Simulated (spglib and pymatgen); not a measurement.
Space group P4/nmm, origin choice 1 (No. 129); a = b = 4.309 Å, c = 10.383 Å, α = β = γ = 90.00°

```csv
atom,site,symmetry,x,y,z
Ce,2c,4mm,0.0000,0.5000,0.2492
Al,2c,4mm,0.5000,0.0000,0.3745
Al,2a,-4m2,0.0000,0.0000,0.0000
Pd,2c,4mm,0.5000,0.0000,0.1325
Pd,2b,-4m2,0.5000,0.5000,0.5000
```

The cell is strained by -3 % along [010]; perpendicular directions and fractional coordinates are kept.

### Question
Give the symmetry of the changed crystal and its independent sites.

### Answer
Orthorhombic, point group mmm (order 8, from 16), Pearson symbol oP10. Sites in one of the equivalent settings:

Space group Pmmn, origin choice 1 (No. 59); a = 4.1794 Å, b = 4.3087 Å, c = 10.3834 Å, α = β = γ = 90.00°

| atom | site | symmetry | x | y | z |
|---|---|---|---|---|---|
| Ce | 2b | mm2 | 0.0000 | 0.5000 | 0.2492 |
| Al | 2b | mm2 | 0.5000 | 0.0000 | 0.3745 |
| Al | 2a | mm2 | 0.0000 | 0.0000 | 0.0000 |
| Pd | 2b | mm2 | 0.5000 | 0.0000 | 0.1325 |
| Pd | 2a | mm2 | 0.5000 | 0.5000 | 0.5000 |

The structure is the DFT-relaxed one (GGA, GGA+U or r2SCAN) of Materials Project entry mp-1078340. (spglib and pymatgen; tolerance 0.01 Å.)
